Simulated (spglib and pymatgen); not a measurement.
Film: ZrCoF6, Fm-3m (No. 225), a = b = c = 8.1675 Å, α = β = γ = 90.00°.

Substrate: TiO2, P4₂/mnm (No. 136), a = b = 4.5998 Å, c = 2.9592 Å, α = β = γ = 90.00°; face (001).

Question: How well do low-index faces of ZrCoF6 match TiO2 (001)? Give a small common cell within about 3 % in length and 1 % in angle.

Answer: One answer among several that fit: lattice matching after Zur and McGill, cells up to 250 Å², about 3 % in length and 1 % in angle, strain as put on the film; geometry alone, chemistry at the interface ignored.

```json
[
 {"film face": "(001)", "film meshes": "5", "substrate meshes": "8", "area (Å²)": "169.3", "side 1 (Å)": "13.01", "side 2 (Å)": "13.01", "angle (°)": "90.0", "strain 1 (%)": "+0.7", "strain 2 (%)": "+0.7"},
 {"film face": "(110)", "film meshes": "none", "substrate meshes": "–", "area (Å²)": "–", "side 1 (Å)": "–", "side 2 (Å)": "–", "angle (°)": "–", "strain 1 (%)": "–", "strain 2 (%)": "–"},
 {"film face": "(111)", "film meshes": "none", "substrate meshes": "–", "area (Å²)": "–", "side 1 (Å)": "–", "side 2 (Å)": "–", "angle (°)": "–", "strain 1 (%)": "–", "strain 2 (%)": "–"},
 {"film face": "(211)", "film meshes": "none", "substrate meshes": "–", "area (Å²)": "–", "side 1 (Å)": "–", "side 2 (Å)": "–", "angle (°)": "–", "strain 1 (%)": "–", "strain 2 (%)": "–"}
]
```

TiO2: Coordinates from mp-2657 of the Materials Project (computed, not measured).

Structure: Materials Project mp-554222, relaxed with DFT. By spglib and pymatgen, symprec 0.01 Å.
